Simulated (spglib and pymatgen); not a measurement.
Space group I4/m (No. 87); a = b = 5.5769 Å, c = 7.9790 Å, α = β = γ = 90.00°

| atom | site | symmetry | x | y | z |
|---|---|---|---|---|---|
| Sr | 4d | -4.. | 0.0000 | 0.5000 | 0.2500 |
| Mg | 2a | 4/m.. | 0.0000 | 0.0000 | 0.0000 |
| W | 2b | 4/m.. | 0.0000 | 0.0000 | 0.5000 |
| O | 4e | 4.. | 0.0000 | 0.0000 | 0.2585 |
| O | 8h | m.. | 0.2234 | 0.2941 | 0.0000 |

Problem. Which reflections appear in the electron diffraction pattern down [001]?

Solution. one of each Friedel pair, out to 0.80 1/Å (kinematic intensities, thin crystal, no double diffraction; above 0.5 % of the strongest):

```json
[
 {"hkl": "200", "g (1/Å)": "0.359", "d (Å)": "2.788", "I (%)": "71"},
 {"hkl": "020", "g (1/Å)": "0.359", "d (Å)": "2.788", "I (%)": "71"},
 {"hkl": "220", "g (1/Å)": "0.507", "d (Å)": "1.972", "I (%)": "100"},
 {"hkl": "2 -2 0", "g (1/Å)": "0.507", "d (Å)": "1.972", "I (%)": "100"},
 {"hkl": "310", "g (1/Å)": "0.567", "d (Å)": "1.764", "I (%)": "1.7"},
 {"hkl": "3 -1 0", "g (1/Å)": "0.567", "d (Å)": "1.764", "I (%)": "0.9"},
 {"hkl": "130", "g (1/Å)": "0.567", "d (Å)": "1.764", "I (%)": "0.9"},
 {"hkl": "1 -3 0", "g (1/Å)": "0.567", "d (Å)": "1.764", "I (%)": "1.7"},
 {"hkl": "400", "g (1/Å)": "0.717", "d (Å)": "1.394", "I (%)": "46"},
 {"hkl": "040", "g (1/Å)": "0.717", "d (Å)": "1.394", "I (%)": "46"},
 {"hkl": "420", "g (1/Å)": "0.802", "d (Å)": "1.247", "I (%)": "18"},
 {"hkl": "4 -2 0", "g (1/Å)": "0.802", "d (Å)": "1.247", "I (%)": "19"},
 {"hkl": "240", "g (1/Å)": "0.802", "d (Å)": "1.247", "I (%)": "19"},
 {"hkl": "2 -4 0", "g (1/Å)": "0.802", "d (Å)": "1.247", "I (%)": "18"}
]
```

Coordinates from mp-19420 of the Materials Project (computed, not measured). By spglib and pymatgen, symprec 0.01 Å.
